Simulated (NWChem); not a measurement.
C$_{2}$H$_{5}$FOSi; SMILES [SiH3][C@H](C=O)F

```xyz
10

O      0.8123     1.9885    -0.0389
C     -0.2010     1.3851     0.1877
C     -0.5136     0.0285    -0.3818
F     -1.7397    -0.3977     0.0856
Si     0.8266    -1.2780     0.0589
H     -1.0074     1.7782     0.8617
H     -0.5582     0.1235    -1.4839
H      0.3489    -2.5959    -0.4469
H      0.9783    -1.3235     1.5413
H      2.1116    -0.8996    -0.5911
```
Atoms are numbered in this order, from 1.

Results from NWChem. Pople sets run with spherical d functions. Medium grid unless said otherwise, to which SCAN and Minnesota functionals are sensitive. Geometry: optimised at PBE0/def2-SVP. B3LYP is NWChem's, with the RPA form of VWN correlation. Total energies of different functionals are on different scales.

| level | energy (Ha) | highest occupied level (eV) | orbital gap (eV) | dipole (D) |
|---|---|---|---|---|
| B3LYP/6-31G* | -543.7355 | [?] | [?] | 1.24 |
| PBE/6-31G* | -543.2825 | -5.90 | 3.93 | 1.21 |
| PW6B95/6-31G* | -544.2612 | -7.73 | 6.97 | 1.24 |
| revPBE/6-31G* | -543.5734 | -5.85 | 3.97 | 1.21 |
| MN15-L/6-31G* | -543.4172 | -6.64 | 5.11 | 1.26 |
| CAM-B3LYP/6-31G* | -543.6239 | -8.98 | 9.44 | 1.25 |
| r2SCAN/6-31G* | -543.5585 | -6.31 | 4.48 | 1.28 |
| HCTH/407/6-31G* | -543.6963 | -6.12 | 4.02 | 1.22 |
| BP86/6-31G* | -543.7376 | -6.03 | 3.95 | 1.23 |

Task: What belongs in the gaps?

Result: 
- B3LYP/6-31G*, highest occupied level (eV): -7.29
- B3LYP/6-31G*, orbital gap (eV): 6.22
